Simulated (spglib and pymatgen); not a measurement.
Space group Pm-3m (No. 221); a = 3.5562 Å, b = 3.5562 Å, c = 3.5562 Å, α = 90.00°, β = 90.00°, γ = 90.00°

```json
[
 {"atom": "Ho", "site": "1b", "symmetry": "m-3m", "x": "0.5000", "y": "0.5000", "z": "0.5000"},
 {"atom": "Au", "site": "1a", "symmetry": "m-3m", "x": "0.0000", "y": "0.0000", "z": "0.0000"}
]
```

### Question
What layers does a cut along (110) meet, and what is the surface unit cell?

### Answer
Surface mesh 3.556 Å × 5.029 Å, angle 90.0°, area 17.88 Å². The stacking repeats (up to a lateral shift) every 2.515 Å. Layers (atoms within 0.1 Å grouped), per mesh:

```csv
layer,height (Å),atoms,gap to next (Å)
1,0.00,Au Ho,2.51
```

The structure is the DFT-relaxed one (GGA, GGA+U or r2SCAN) of Materials Project entry mp-11245. Analysis: spglib and pymatgen, 0.01 Å.
